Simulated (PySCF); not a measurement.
SMILES CN([SiH2]/C=C/[SiH3])C (C₄H₁₃NSi₂), GFN2-xTB optimised geometry.

```
20

Si    -1.99     2.61    -0.76
C     -1.45     0.80    -0.76
C     -0.49     0.28     0.00
Si     0.02    -1.53     0.00
N      1.74    -1.53     0.00
C      2.50    -0.63    -0.83
C      2.48    -2.72     0.33
H     -1.25     3.34     0.28
H     -1.70     3.20    -2.07
H     -3.43     2.69    -0.50
H     -1.97     0.14    -1.45
H      0.02     0.93     0.69
H     -0.36    -2.21     1.24
H     -0.62    -2.21    -1.14
H      3.43    -0.35    -0.32
H      1.92     0.26    -1.04
H      2.77    -1.10    -1.79
H      2.72    -3.32    -0.56
H      3.42    -2.45     0.82
H      1.90    -3.34     1.01
```

Density from PySCF with B3LYP/def2-SVP at that geometry.

Minimum of the electron density along straight lines between bonded atoms, close to the bond critical point (lines longer than 1.1 times the sum of covalent radii, or with two minima, are not listed):

```csv
bond,length / Å,ρ at the minimum / e bohr⁻³,∇²ρ there / e bohr⁻⁵,position (fraction from the first atom)
Si1–C2,1.880,0.114,0.35,0.38
C2–C3,1.331,0.339,?,0.50
C3–Si4,1.881,0.114,0.34,0.62
Si4–N5,1.722,0.124,?,0.40
N5–C6,1.442,0.274,-0.78,0.61
N5–C7,1.440,0.275,-0.79,0.61
Si1–H8,1.464,0.117,0.33,0.49
Si1–H9,1.467,0.116,0.34,0.49
Si1–H10,1.466,0.116,0.34,0.49
C2–H11,1.085,0.278,-1.03,0.63
C3–H12,1.085,0.278,-1.03,0.63
Si4–H13,1.468,0.117,0.33,0.49
Si4–H14,1.477,0.115,0.32,0.49
C6–H15,1.094,0.277,-1.02,0.63
C6–H16,1.087,0.282,-1.07,0.63
C6–H17,1.097,0.275,-1.00,0.62
C7–H18,1.097,0.276,-1.00,0.62
C7–H19,1.094,0.278,-1.03,0.63
C7–H20,1.086,0.282,-1.07,0.63
```

Question: Complete the blanks.

Answer: 
- C2–C3, ∇²ρ there / e bohr⁻⁵: -0.90
- Si4–N5, ∇²ρ there / e bohr⁻⁵: 0.73
